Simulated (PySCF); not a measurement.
Gas-phase reaction: CH2CF2 + 2 C ⇌ 2 C2HF

Method: PySCF energies (xtb for GFN2) plus ideal-gas RRHO corrections (1 bar). † marks an energy on the PBE0/def2-TZVP geometry and frequencies; other levels use their own. MP2 and CCSD(T) freeze the core. Open shells (unrestricted): C (multiplicity 3, electronic degeneracy 9); the rest are closed-shell singlets. GFN2 has no spin-polarisation term. Spin-orbit splitting is ignored; it lowers the true energy and changes the entropy of C. MP2 isn't extrapolated to the basis-set limit; its ΔH°(298 K) is -882.1 kJ in def2-SVP and -895.0 kJ in def2-TZVPP. CCSD(T) isn't extrapolated to the basis-set limit; its ΔH°(298 K) is -820.8 kJ in def2-SVP and -825.7 kJ in def2-TZVPP. The harmonic model lacks anharmonicity and excited electronic states, which grow with temperature; levels with a mode under 35 cm⁻¹ are left out.

```csv
level,"ΔE electronic, kJ","ΔH°(298 K), kJ","ΔS°(298 K), J/K","ΔG°(1400 K), kJ"
BLYP/def2-TZVP†,-902,-894,-123,-721
CCSD(T)/def2-SVP†,-830,-821,-123,-648
GFN2-xTB,-1411,-1401,-113,-1243
M06-2X/def2-TZVP†,-890,-882,-123,-709
MP2/def2-SVP†,-891,-882,-123,-710
PBE/def2-SVP,-957,-948,-121,-778
PBE0/def2-QZVP†,-887,-878,-123,-705
PBE0/def2-SVP†,-894,-885,-123,-713
r2SCAN/def2-TZVP†,-862,-854,-123,-681
ωB97M-V/def2-TZVP†,-874,-865,-123,-692
ωB97X-V/def2-TZVP†,-856,-847,-123,-675
```
ΔH° is lowest at GFN2-xTB and highest at CCSD(T)/def2-SVP†. No reference value is set beside these.
